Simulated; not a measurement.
**A failed many-body run on Cs2AgBiBr6 (Fm-3m)**

What is wrong with this input for Cs2AgBiBr6 (Fm-3m)?

Main program and level: unnamed code; Bethe-Salpeter equation with static RPA screening on PBE, plane waves, PAW; PAW set soft_1.

In doubt: one-shot GW on d or f shells is unsure, so the values of those runs are not to be relied on.

## (1) Set-up

Symmetry: Fm-3m, No. 225, cubic system. The conventional cell has a = 11.488 Å, b = 11.488 Å, c = 11.488 Å, α = 90.00°, β = 90.00°, γ = 90.00°. Nearest to Cs lie 12 Br at 4.06 Å. Nearest to Ag lie 6 Br at 2.86 Å. Bi has 6 Br at 2.88 Å nearest. Br has 1 Ag at 2.86 Å and 1 Bi at 2.88 Å and 4 Cs at 4.06 Å nearest. Farther neighbours and most contacts between anions are not listed.

Structure file:

```cif
data_structure
_symmetry_space_group_name_H-M 'P 1'
_symmetry_Int_Tables_number 1
_cell_length_a 8.1235
_cell_length_b 8.1235
_cell_length_c 8.1235
_cell_angle_alpha 60.000
_cell_angle_beta 60.000
_cell_angle_gamma 60.000
_cell_volume 379.06
loop_
_atom_site_label
_atom_site_type_symbol
_atom_site_fract_x
_atom_site_fract_y
_atom_site_fract_z
_atom_site_occupancy
Cs1 Cs 0.75000 0.75000 0.75000 1
Cs2 Cs 0.25000 0.25000 0.25000 1
Ag3 Ag 0.50000 0.50000 0.50000 1
Bi4 Bi 0.00000 0.00000 0.00000 1
Br5 Br 0.74919 0.25081 0.25081 1
Br6 Br 0.25081 0.25081 0.74919 1
Br7 Br 0.25081 0.74919 0.74919 1
Br8 Br 0.25081 0.74919 0.25081 1
Br9 Br 0.74919 0.25081 0.74919 1
Br10 Br 0.74919 0.74919 0.25081 1
```

The cell and positions are those that the Materials Project relaxed with its own functionals (PBE, PBE+U or r2SCAN), kept fixed. Spin-orbit coupling is left out unless a step names it. The default PAW set here is soft_1. Its files were made with PBE.

## (2) First try

input.yaml

```yaml
crystal:
  lattice:
    - [0.0, 5.744148, 5.744148]
    - [5.744148, 0.0, 5.744148]
    - [5.744148, 5.744148, 0.0]
  atoms:
    - { symbol: Cs, position: [0.75, 0.75, 0.75] }
    - { symbol: Cs, position: [0.25, 0.25, 0.25] }
    - { symbol: Ag, position: [0.5, 0.5, 0.5] }
    - { symbol: Bi, position: [0.0, 0.0, 0.0] }
    - { symbol: Br, position: [0.749194, 0.250806, 0.250806] }
    - { symbol: Br, position: [0.250806, 0.250806, 0.749194] }
    - { symbol: Br, position: [0.250806, 0.749194, 0.749194] }
    - { symbol: Br, position: [0.250806, 0.749194, 0.250806] }
    - { symbol: Br, position: [0.749194, 0.250806, 0.749194] }
    - { symbol: Br, position: [0.749194, 0.749194, 0.250806] }
kpoints:
  mp_grid: { grid: [2, 2, 2] }
hamiltonian:
  xc: pbe
  pseudopotentials: { kind: paw, paw: { folder: soft_1 } }
scf:
  occupations: { method: fixed }
gw:
  n_empty_bands: 400
  ecut_chi: 60
  qp_bands: [v3, c3]
  qp_kpoints: band_edges
  screening: { model: contour_deformation }
  q_mesh: [1, 1, 1]
  bse: { transition_bands: [v2, c2] }
```

Launch:

```
$ dft run input.yaml --threads 3 --pin off --max-ram 92160MiB --backend cpu --events-out ev --progress --plain --runs-dir out
```

Numbers of over 12 decimals in the logs are rounded to 6 here.

The program printed:

```text
Error: inconsistent input (gw.bse, gw.q_mesh): the BSE direct kernel pairs every (k, k′) transition, so its q = k − k′ transfer set is the full k-mesh — a coarser gw.q_mesh cannot host it; drop q_mesh (the screening then runs on the k-mesh) or drop the bse: block
```

Wall time 0.05 s (3 threads of AMD EPYC 7R13 (Zen 3), shared host); peak memory 0.038 GiB.

**What went wrong?**

The run ended with an error.

The program's message: “Error: inconsistent input (gw.bse, gw.q_mesh): the BSE direct kernel pairs every (k, k′) transition, so its q = k − k′ transfer set is the full k-mesh — a coarser gw.q_mesh cannot host it; drop q_mesh …”

The fault: q mesh beside excitons. The electron-hole kernel needs every transfer of the k mesh.

## (3) A better input

Optical absorption needs the electron-hole interaction, solved here in a basis of vertical transitions on the mesh. The screening is rebuilt for this mesh, statically, with 615 empty bands and 150 eV, which need not match the G0W0 run that gave the shift.

input.yaml, as its differences from that of step 2:

```diff
@@ -24,8 +24,14 @@
 gw:
-  n_empty_bands: 400
-  ecut_chi: 60
-  qp_bands: [v3, c3]
-  qp_kpoints: band_edges
-  screening: { model: contour_deformation }
-  q_mesh: [1, 1, 1]
-  bse: { transition_bands: [v2, c2] }
+  n_empty_bands: 615
+  ecut_chi: 150
+  qp_bands: [v1, c1]
+  qp_kpoints: []
+  bse:
+    transition_bands: [v23, c7]
+    qp_source: scissors
+    spin: both
+    broadening: 0.15
+    e_max: 10
+    de: 0.1
+    n_excitons: 12
+    scissors: 1.266
```

Launch:

```
$ dft run input.yaml --threads 3 --pin off --max-ram 92160MiB --backend cuda --events-out ev --progress --plain --runs-dir out --devices 1 --max-vram 13GiB
```

The program printed:

```text
GPUs: using 1 of 1 available (devices: 1).
[...]
device memory: the entry about to start is reckoned to put 4.5 GiB on a device that reports 35.8 GiB free (of which the cap on the GPU budget leaves the run 13.0 GiB)
GPU FFT provider: cuFFT
GPU libraries: cuBLAS 13.8.2, cuFFT 12.4.0, cuSOLVER 12.3.4
Crystal: 10 atoms, lattice volume = 379.059 Å³
Basis set: ecut = 420 eV, 7391 PW (Γ)
Bands: 57, of which v1, the nominal top of the filled ones, is band 47 counted from 1 (46 counted from 0)
Symmetry: 48 space group operations
[...]
k-points: 3 of 8
[...]
GPU buffer pool allocated for 216000 grid points (all kernels)
GPU transforms: local potential and band sums: pruned to the plane-wave sphere, on 54×60×60
[...]
SCF iter   1: F=—  HF=-48044.532297 eV  |F-HF|=—  |Δ(HF+E_count)|=         —  Δρ=2.81e-2  dr2=6.00e0  ethr=3.10e-3  ⟨swp⟩=5.0  Hψ=571  notcnv=0  defer=17
[...]
eigenvalues of the whole cell's RPA ε∞ on this k-mesh (on a slab, of 1 + 4πα/V) = 5.5141, 5.5141, 5.5141; static W/v taken at q = 0 is 0.181353
  no quasiparticle row is asked (gw.qp_kpoints: []): no self-energy is formed
--- BSE, the full Hamiltonian: transition bands 25..54 (1-based), QP source scissors Δ = 1.2660 eV, η = 0.1500 eV ---
  direct gap over the transition bands E_g = 3.6266 eV
  independent-particle ε₂ (isotropic): the first peak in photon energy that reaches 0.5 of the largest value on the photon grid stands at 3.9000 eV
  singlet: D = 1288 transitions (at most N_k N_v N_c = 8·23·7), matrices of 0.56 MB by symmetry, their asymmetry as assembled 2.25e-12
    solver: dense (1288 poles)
    ε₂ (isotropic): the first peak in photon energy that reaches 0.5 of the largest value on the photon grid stands at 3.3000 eV
    lowest excitons Ω (binding E_g − Ω): Ω1 = 3.0214 eV (0.6053 eV) Ω2 = 3.0214 eV (0.6053 eV) Ω3 = 3.0771 eV (0.5495 eV)
  triplet (exchange-off; dark — its exciton energies are the physical product): D = 1288 transitions (at most N_k N_v N_c = 8·23·7), matrices of 0.56 MB by symmetry, their asymmetry as assembled 2.25e-12
    solver: dense (1288 poles)
[...]
[key lines of the parts left out:]
SCF converged after 9 iterations
Free energy (F): -48042.114648 eV
Fermi energy:    3.590328 eV
```

The job ended after 16 s (1 × NVIDIA H100 80GB HBM3 (shared by 6 runs) with 3 threads; peak memory 2 GiB; 23 s of CPU time).

This step gave:

```yaml
rpa_eps_infinity_on_this_mesh_eigenvalues: 5.514, 5.514, 5.514
lowest_singlet_exciton: 3.021 eV
binding_of_the_lowest_state_below_the_direct_gap: 0.6053 eV
first_strong_exciton_over_a_fiftieth_of_the_strongest_listed: 3.237 eV
direct_gap_of_the_transition_levels: 3.627 eV
transitions_in_the_window: 1288
lowest_triplet_exciton: 2.924 eV
triplet_binding: 0.7024 eV
```

The binding is 1.2 times the screened Coulomb term of one mesh cell (0.51 eV), so it is not shown settled.

The lowest singlet stands at 3.021 eV, 0.605 eV under the least direct gap on its mesh.

## (4) Outcome

- first try: refused after 0.05 s
- better run: lowest singlet 3.02 eV (2×2×2 mesh, bands v23 to c7, scissors 1.266 eV, screening to 150 eV, broadening 0.15 eV)

**Reading.** Without the fault the step runs. The lowest singlet lies at 3.021 eV, 0.605 eV below the direct gap of 3.627 eV; it is dark (under 2 % of the strongest listed), and the first strong state is at 3.237 eV. Where an edge is built on 6p states of lead, bismuth or thallium, scalar-relativistic gaps usually stand too wide, by a few tenths to over one eV. A d shell, filled or nearly so, lies near the gap. One-shot GW converges very slowly in bands there, not always from below, and on a semilocal start the gap tends to come out low; starts rich in exact exchange can overshoot instead. The many-body steps are scalar-relativistic: spin-orbit coupling is not in them.

[Paths, hosts, dates, memory and timing lines, banners, echoed tables and standing remarks are left out of the program output.]

[Logs are printed without paths, hosts, clocks, repeated set-up lines and the standing remarks that a program may print on its own settings, such as how far it seeks lower states.]

[Runs of the session that timed out or met a known fault of the program may be left out.]

[Cells called generated may have been cut or substituted from an entry of the Crystallography Open Database or the Materials Project.]

[Hosts, paths, dates, database ids (printed as entryN), source tags and the programs' standing remarks are cut or masked in the printed files.]
